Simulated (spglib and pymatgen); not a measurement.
# Tb$_{2}$TeO$_{2}$: a form to analyse

A powder of Tb2TeO2 is tetragonal.

Simulated powder pattern, Cu Kα, λ = 1.54184 Å (kinematic, ideal powder, no thermal factors, no anomalous dispersion; the 18 strongest lines at most, above 1 %, up to 2θ = 90°):

```
2θ (°)  I/Imax (%)
------  ----------
14.18          2.6
23.73          1.7
31.29          100
32.21           40
43.45          8.7
43.59          2.0
46.19           20
55.10           23
56.85           37
65.28           11
67.38          6.2
72.15          8.7
76.17          7.8
76.66          6.9
83.65          5.5
```

**Question.** Index the lines and give the lattice centring and cell parameters.

**Answer.** Centring I, a = b = 3.931 Å, c = 12.496 Å, α = β = γ = 90.00°. Lines: 14.18° (002), 23.73° (101), 31.29° (103), 32.21° (110), 43.45° (006), 43.59° (114), 46.19° (200), 55.10° (116), 56.85° (213), 65.28° (206), 67.38° (220), 72.15° (109), 76.17° (303), 76.66° (310), 83.65° (226). The structure behind the pattern has space group I4/mmm (No. 139); the lines alone need not fix it.

Structure: Materials Project mp-16036, relaxed with DFT. (spglib and pymatgen; tolerance 0.01 Å.)
